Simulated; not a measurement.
Potential energy curve for AsH, triplet.

- MRCISD+Q = FIC MRCISD+Q on CASSCF(6,5)/cc-pVTZ, cores with 3d frozen run with an electronic-structure code
- FCI = full CI/cc-pVTZ, cores with 3d frozen run with an electronic-structure code

Energies relative to the lowest point of each curve between 1.25 and 1.89 Å, where full CI is lowest, in eV:

```json
[
 {"R / Å": "1.08", "MRCISD+Q": "3.922"},
 {"R / Å": "1.36", "MRCISD+Q": "0.344"},
 {"R / Å": "1.56", "MRCISD+Q": "0.003"},
 {"R / Å": "1.62", "MRCISD+Q": "0.051"},
 {"R / Å": "1.69", "MRCISD+Q": "0.157"},
 {"R / Å": "1.89", "MRCISD+Q": "0.625"},
 {"R / Å": "2.02", "MRCISD+Q": "0.977"},
 {"R / Å": "2.42", "MRCISD+Q": "1.932"},
 {"R / Å": "2.65", "MRCISD+Q": "2.293"},
 {"R / Å": "2.93", "MRCISD+Q": "2.550"},
 {"R / Å": "3.27", "MRCISD+Q": "2.687"},
 {"R / Å": "3.72", "MRCISD+Q": "2.748"}
]
```

Q: Estimate the FCI values at these points.

A: 1.08: 3.931; 1.36: 0.347; 1.56: 0.002; 1.62: 0.050; 1.69: 0.155; 1.89: 0.621; 2.02: 0.973; 2.42: 1.927; 2.65: 2.290; 2.93: 2.549; 3.27: 2.694; 3.72: 2.756 (eV).
